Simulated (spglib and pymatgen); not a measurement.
Space group I-42m (No. 121); a = 5.2229 Å, b = 5.2229 Å, c = 10.3355 Å, α = 90.00°, β = 90.00°, γ = 90.00°

| atom | site | symmetry | x | y | z |
|---|---|---|---|---|---|
| Fe | 2a | -42m | 0.0000 | 0.0000 | 0.0000 |
| Cu | 2b | -42m | 0.0000 | 0.0000 | 0.5000 |
| Cu | 4d | -4.. | 0.0000 | 0.5000 | 0.2500 |
| S | 8i | ..m | 0.2436 | 0.2436 | 0.1225 |

**Question.** List all atoms of the conventional cell.

**Answer.** 16 atoms, in fractional coordinates:

```tsv
atom	x	y	z
Fe	0.0000	0.0000	0.0000
Fe	0.5000	0.5000	0.5000
Cu	0.0000	0.0000	0.5000
Cu	0.5000	0.5000	0.0000
Cu	0.0000	0.5000	0.2500
Cu	0.0000	0.5000	0.7500
Cu	0.5000	0.0000	0.2500
Cu	0.5000	0.0000	0.7500
S	0.2436	0.2436	0.1225
S	0.2436	0.7564	0.8775
S	0.2564	0.2564	0.6225
S	0.2564	0.7436	0.3775
S	0.7436	0.2564	0.3775
S	0.7436	0.7436	0.6225
S	0.7564	0.2436	0.8775
S	0.7564	0.7564	0.1225
```

Coordinates from mp-1078387 of the Materials Project (computed, not measured). By spglib and pymatgen, symprec 0.01 Å.
